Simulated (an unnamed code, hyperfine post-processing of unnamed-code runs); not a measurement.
# Reading the 7Li spectrum of NaLiFe2Si4O12

Calculated values: DFT, r2SCAN, plane-wave PAW, default files (PAW set soft_2), collinear spin, scalar-relativistic (unnamed code), contact and point-dipole shifts scaled to 320 K with Θ = 0 K (a pure Curie law); spin-only moments, above the ordering temperature.

```cif
data_structure
_symmetry_space_group_name_H-M 'P 1'
_symmetry_Int_Tables_number 1
_cell_length_a 6.6066
_cell_length_b 6.6066
_cell_length_c 5.3631
_cell_angle_alpha 103.873
_cell_angle_beta 103.873
_cell_angle_gamma 84.377
_cell_volume 220.42
loop_
_atom_site_label
_atom_site_type_symbol
_atom_site_fract_x
_atom_site_fract_y
_atom_site_fract_z
_atom_site_occupancy
Fe1 Fe 0.89438 0.10562 0.00000 1
Fe2 Fe 0.10679 0.89321 0.50000 1
Si3 Si 0.79762 0.61860 0.00402 1
Si4 Si 0.62057 0.79324 0.50158 1
Si5 Si 0.38140 0.20238 0.99598 1
Si6 Si 0.20676 0.37943 0.49842 1
Na7 Na 0.70900 0.29100 0.50000 1
O8 O 0.97054 0.79966 0.10792 1
O9 O 0.80528 0.96175 0.61015 1
O10 O 0.89394 0.38279 0.94614 1
O11 O 0.65603 0.64291 0.22188 1
O12 O 0.38290 0.88421 0.43199 1
O13 O 0.64856 0.64962 0.72036 1
O14 O 0.35709 0.34397 0.77812 1
O15 O 0.61721 0.10606 0.05386 1
O16 O 0.35038 0.35144 0.27964 1
O17 O 0.11579 0.61710 0.56801 1
O18 O 0.20034 0.02946 0.89208 1
O19 O 0.03825 0.19472 0.38985 1
Li20 Li 0.24713 0.75287 0.00000 1
```

7Li MAS at 7.05 T (116.7 MHz), 20 kHz, 320 K; contact and dipolar shift alone, no orbital or quadrupolar part; lines under 1.5 % of the strongest are left out. Lines of the NMR spectrum (strongest = 100):

```csv
position (ppm),intensity
-1907.6,3.6
-1736.2,9.0
-1564.7,19
-1393.3,33
-1221.9,45
-1050.4,48
-879.0,37
-707.6,36
-536.2,43
-364.7,52
-193.3,47
-21.9,51
149.6,53
321.0,58
492.4,85
663.9,100
835.3,95
1006.7,82
1178.2,64
1349.6,76
1521.0,64
1692.4,39
1863.9,18
2035.3,6.8
2206.7,2.2
```

Q: Find the isotropic shifts among the lines and assign them to the Li sites.

Sidebands are spaced by 171 ppm (the spinning rate over the resonance of 116.7 MHz). An isotropic line need not be the tallest: it is the area-weighted centre of its own family of sidebands, and the one that stays put when the rate is changed. Isotropic shifts: 321 ppm for atom 20 (3 Fe through links of 89 to 95° (6)), reduced anisotropy -2012 ppm.

Measured cost of this study's runs, whether or not they are used above (unnamed code, NaLiFe2Si4O12, 20 atoms), all on 4 threads of Arm Neoverse V1, shared host:

| run | level | k-mesh | cutoff | runs | wall time |
| --- | --- | --- | --- | --- | --- |
| relaxation of atoms and fields at the nuclei | r2SCAN, spin-polarised | 3×3×4 | 500 eV | 1 | 3.2 min |
| SCF and fields at the nuclei | r2SCAN, spin-polarised | 4×4×5 | 500 eV | 3 | 88 s to 2.5 min each |
| SCF and fields at the nuclei | PBEsol+U, spin-polarised | 4×4×5 | 420 eV | 1 | 48 s |
| SCF and fields at the nuclei | PBEsol, spin-polarised | 4×4×5 | 420 eV | 1 | 65 s |
| SCF and fields at the nuclei (altered settings) | r2SCAN, spin-polarised | 2×2×2 | 500 eV | 1 | 33 s |

[Logs are printed without paths, hosts, clocks, repeated set-up lines and the standing remarks that a program may print on its own settings, such as how far it seeks lower states.]

[Hosts, paths, dates, database ids (printed as entryN), source tags and the programs' standing remarks are cut or masked in the printed files.]
